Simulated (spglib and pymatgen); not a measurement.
# DyMnGe in Pnma

Space group Pnma (No. 62); a = 7.080 Å, b = 4.113 Å, c = 7.931 Å, α = β = γ = 90.00°

```tsv
atom	site	symmetry	x	y	z
Dy	4c	.m.	0.0227	0.2500	0.6814
Mn	4c	.m.	0.1323	0.2500	0.0538
Ge	4c	.m.	0.2759	0.2500	0.3808
```

The cell is strained by +3 % along [001]; perpendicular directions and fractional coordinates are kept.

Problem. Which space group has the crystal after this change?

Solution. Orthorhombic, point group mmm (order 8, from 8), Pearson symbol oP12. Geometry alone; nothing is said of energy. Sites in one of the equivalent settings:

Space group Pnma (No. 62); a = 7.080 Å, b = 4.113 Å, c = 8.169 Å, α = β = γ = 90.00°

```csv
atom,site,symmetry,x,y,z
Dy,4c,.m.,0.0227,0.2500,0.6814
Mn,4c,.m.,0.1323,0.2500,0.0538
Ge,4c,.m.,0.2759,0.2500,0.3808
```

The structure is the DFT-relaxed one (GGA, GGA+U or r2SCAN) of Materials Project entry mp-21155. (spglib and pymatgen; tolerance 0.01 Å.)
